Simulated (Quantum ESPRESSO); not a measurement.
Field gradients of Rb₃YF₆ from a PBE PAW density (pw.x of a modified build of Quantum ESPRESSO, JTH datasets) with the all-electron reconstruction of Petrilli and co-workers. The input of pw.x:

```
&CONTROL
  calculation = 'scf'
  prefix = 'x'
  pseudo_dir = './pseudo'
  outdir = './out'
  tprnfor = .true.
/
&SYSTEM
  ibrav = 0
  nat = 10
  ntyp = 3
  ecutwfc = 45
  ecutrho = 180
  occupations = 'fixed'
  nbnd = 44
/
&ELECTRONS
  conv_thr = 1e-11
/
ATOMIC_SPECIES
Rb 85.468 Rb.GGA_PBE-JTH.UPF
Y 88.906 Y.GGA_PBE-JTH.UPF
F 18.998 F.GGA_PBE-JTH.UPF
CELL_PARAMETERS angstrom
   -3.622991200000     3.622991200000     4.726638000000
    3.622991200000    -3.622991200000     4.726638000000
    3.622991200000     3.622991200000    -4.726638000000
ATOMIC_POSITIONS crystal
Rb     0.250000000000     0.750000000000     0.500000000000
Rb     0.750000000000     0.250000000000     0.500000000000
Rb     0.500000000000     0.500000000000     0.000000000000
Y      0.000000000000     0.000000000000     0.000000000000
F      0.000000000000     0.700001236400     0.700001236400
F      0.000000000000     0.299998763600     0.299998763600
F      0.700001236400    -0.000000000000     0.700001236400
F      0.299998763600     0.000000000000     0.299998763600
F      0.231126994600     0.231126994600     0.000000000000
F      0.768873005400     0.768873005400     0.000000000000
K_POINTS automatic
5 5 5 0 0 0
```
The cell was made here from a computed Materials Project entry: strained by -2 % along the unique axis and by +1 % across it, atoms relaxed (PBE without dispersion, pw.x of Quantum ESPRESSO, symmetry kept). The parent is Rb3YF6 in I4/mmm; whether this form has been observed was not checked. Stability against distortions was not tested. The run has no spin polarisation.

Vzz is the sum of three terms, each taken along its main axis: the smooth valence density, the ions (nucleus and frozen core) with the augmentation charges of all other spheres, and the all-electron minus smooth density in the atom's own sphere. The split hangs on the datasets.  Cores are frozen. Against all-electron runs on small test molecules, this scheme's |Vzz| missed by −6 to +4 % (−29 % in KF) on F. Rb, Y had no test against all-electron runs.

| site | smooth valence density | ions and other spheres | own sphere | Vzz (a.u.) |
|---|---|---|---|---|
| Rb1 (atoms 1, 2) | -0.152 | 0.117 | ? | ? |
| Rb2 (atom 3) | -0.185 | 0.139 | ? | ? |
| Y (atom 4) | 0.012 | -0.011 | ? | ? |
| F1 (atoms 5, 6, 7, 8) | -0.380 | 0.388 | ? | ? |

Q: Some entries are withheld; supply them.

A: 
- Rb1 (atoms 1, 2), own sphere: -1.079
- Rb1 (atoms 1, 2), Vzz (a.u.): -1.114
- Rb2 (atom 3), own sphere: -1.457
- Rb2 (atom 3), Vzz (a.u.): -1.502
- Y (atom 4), own sphere: 0.170
- Y (atom 4), Vzz (a.u.): 0.171
- F1 (atoms 5, 6, 7, 8), own sphere: -0.034
- F1 (atoms 5, 6, 7, 8), Vzz (a.u.): -0.026
